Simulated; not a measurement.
The volume per atom in a series of structures.

Cell A: C3N4 (P6₃/m), 14 atoms in the cell; this is a cell whose start was taken from, or built on, an entry of a structure database, and that this text hasn't matched to a measured one, k-point mesh 14×6×6 on the run's own vectors.
```
C3N4
1.0
    0.00000     0.00000     2.42202
    6.44766     0.00000     0.00000
   -3.22383     5.58383     0.00000
C N
6 8
Direct
  0.75000   0.77333   0.59490
  0.25000   0.22667   0.40510
  0.25000   0.17843   0.77333
  0.75000   0.82157   0.22667
  0.75000   0.40510   0.17843
  0.25000   0.59490   0.82157
  0.75000   0.03341   0.70348
  0.25000   0.96659   0.29652
  0.25000   0.32992   0.03341
  0.75000   0.67008   0.96659
  0.75000   0.29652   0.32992
  0.25000   0.70348   0.67008
  0.75000   0.66667   0.33333
  0.25000   0.33333   0.66667
```

Cell B: C3N4 (P-43m), 7 atoms in the cell; this is a cell whose start was taken from, or built on, an entry of a structure database, and that this text hasn't matched to a measured one, k-point mesh 10×10×10 on the run's own vectors.
```
CELL_PARAMETERS angstrom
      3.45417     0.00000     0.00000
      0.00000     3.45417     0.00000
      0.00000     0.00000     3.45417
ATOMIC_POSITIONS crystal
  C  0.00000 0.00000 0.50000
  C  0.50000 0.00000 0.00000
  C  0.00000 0.50000 0.00000
  N  0.24571 0.24571 0.75429
  N  0.24571 0.75429 0.24571
  N  0.75429 0.75429 0.75429
  N  0.75429 0.24571 0.24571
```

Plane-wave PAW calculations with the program, its default PAW set. Each column's cells are at rest at that level. Cells are local rest points, mostly with their start's symmetry. The meshes named are those of the closing points.

Values (Å³):

| cell | PBE | r2SCAN (own geometry) |
|---|---|---|
| A | 6.23 | 6.14 |
| B | 5.89 | 5.81 |

With PBE the value of A exceeds that of B by 0.34 Å³. With r2SCAN (own geometry) the value of A exceeds that of B by 0.33 Å³.
